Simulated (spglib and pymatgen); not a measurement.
```yaml
crystal:
  lattice:
    - [1.81064, 1.04538, 6.52564]
    - [-1.81064, 1.04538, 6.52564]
    - [0.00000, -2.09075, 6.52564]
  atoms:
    - { symbol: Li, position: [0.90252, 0.90252, 0.90252] }
    - { symbol: Li, position: [0.09748, 0.09748, 0.09748] }
    - { symbol: Li, position: [0.65554, 0.65554, 0.65554] }
    - { symbol: Li, position: [0.34446, 0.34446, 0.34446] }
    - { symbol: N, position: [0.00000, 0.00000, 0.00000] }
    - { symbol: Cl, position: [0.50000, 0.50000, 0.50000] }
```

### Question
Compute the reciprocal basis b1, b2, b3 (a_i·b_j = 2π δ_ij).

### Answer
rows in 1/Å:
```
 1.7351   1.0017   0.3209
-1.7351   1.0017   0.3209
 0.0000  -2.0035   0.3209
```

Zone volume 3.347 Å⁻³.

### Question
Reduce the Γ-centred 14×14×14 Monkhorst–Pack mesh by symmetry and time reversal: how many points are left?

### Answer
288 of 2744.

Coordinates from mp-29149 of the Materials Project (computed, not measured). (spglib and pymatgen; tolerance 0.01 Å.)
